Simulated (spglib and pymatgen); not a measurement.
Total pair distribution g(r) of the ideal crystal, all pairs weighted alike, broadened by a Gaussian of σ = 0.08 Å:

```
r (Å) | g(r)
      2.7 |  0.00
      2.8 |  0.05
      2.9 | ##### 1.06
      3.0 | ######################### 5.33
      3.1 | ############################# 6.30
      3.2 | ######## 1.79
      3.3 | # 0.13
      3.4 |  0.00
      3.5 |  0.00
      3.6 |  0.00
      3.7 |  0.00
      3.8 |  0.00
      3.9 |  0.00
      4.0 |  0.00
      4.1 | # 0.14
      4.2 | ######### 1.95
      4.3 | ############################## 6.45
      4.4 | ######################## 5.09
      4.5 | ##### 0.97
      4.6 |  0.04
      4.7 |  0.00
      4.8 |  0.00
      4.9 |  0.00
      5.0 |  0.00
      5.1 | # 0.14
      5.2 | ###### 1.33
      5.3 | ############## 3.09
      5.4 | ######## 1.72
      5.5 | # 0.23
      5.6 |  0.01
      5.7 |  0.00
      5.8 |  0.00
      5.9 |  0.05
      6.0 | ## 0.53
```

Problem. Pick the candidate that matches the pair distribution.
(A) Mg2SeS, P-4m2 (No. 115), a = b = 4.1055 Å, c = 5.7975 Å, α = β = γ = 90.00°
(B) MoSeS, Amm2 (No. 38), a = 19.3987 Å, b = 3.2490 Å, c = 5.6280 Å, α = β = γ = 90.00°
(C) Pb4Se3S, P4/mmm (No. 123), a = b = 4.3334 Å, c = 12.2856 Å, α = β = γ = 90.00°

Solution. C, Pb4Se3S, P4/mmm (No. 123), a = b = 4.3334 Å, c = 12.2856 Å, α = β = γ = 90.00°

Other candidates: MoSeS, DFT-relaxed, Materials Project mp-1018806; Mg2SeS, DFT-relaxed, Materials Project mp-1222122.

Coordinates from mp-1219970 of the Materials Project (computed, not measured). Worked out with spglib and pymatgen to 0.01 Å.
